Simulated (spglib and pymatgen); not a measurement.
# PmBr₃: a form to analyse

```cif
data_Br6Pm2
_chemical_formula_sum 'Pm2 Br6'
_space_group_name_H-M_alt 'P63/mmc'
_space_group_IT_number 194
_space_group_name_Hall '-P 6c 2c'
_cell_length_a 10.00019
_cell_length_b 10.00019
_cell_length_c 3.87126
_cell_angle_alpha 90.000
_cell_angle_beta 90.000
_cell_angle_gamma 120.000
loop_
_atom_site_label
_atom_site_type_symbol
_atom_site_symmetry_multiplicity
_atom_site_Wyckoff_symbol
_atom_site_fract_x
_atom_site_fract_y
_atom_site_fract_z
_atom_site_occupancy
Pm1 Pm 2 d 0.66667 0.33333 0.25000 1
Br1 Br 6 h 0.20917 0.41834 0.25000 1
```

With the formal charges Pm +3, Br -1, give the electrostatic site potentials and the Ewald energy per formula unit.

Ewald energy -40.35 eV per PmBr3 (-3894 kJ/mol). Potentials: Pm (2d) -17.57 V, Br (6h) 9.34 V (zero of potential: the cell average). This is the point-charge term alone, without repulsion, polarisation or covalency.

The structure is the DFT-relaxed one (GGA, GGA+U or r2SCAN) of Materials Project entry mp-862986. (spglib and pymatgen; tolerance 0.01 Å.)
